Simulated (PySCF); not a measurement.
Gas-phase reaction: GaH + CH2OH + 2 CH3OH ⇌ Ga(OH)3 + 3 CH3

Energies from PySCF, thermal terms from the rigid-rotor harmonic-oscillator model, ideal gas at 1 bar. 6-31G* has spherical d functions here. Open shells (unrestricted): CH2OH (multiplicity 2), CH3 (multiplicity 2); the rest are closed-shell singlets. B3LYP is the form with VWN-RPA correlation. Ga: all electrons, no relativistic terms. GaH, Ga(OH)3: computed as isolated molecules; such fragments, hydroxides, amides, oligomers or adducts are transient or little studied in the gas.

HF/6-31G* gives ΔH°(298 K) = -168 kJ.

Q: What do B3LYP/6-31G*, PBE/def2-SVP, PBE0/def2-TZVP give?

A: B3LYP/6-31G*: -28 kJ; PBE/def2-SVP: -28 kJ; PBE0/def2-TZVP: -77 kJ. For scale, ΔH°(298 K) is -168 kJ at this level, -70 kJ at ωB97M-V/def2-TZVP†, and runs from -203 to 142 kJ over the 20 levels computed († marks an energy on the PBE0/def2-TZVP geometry).
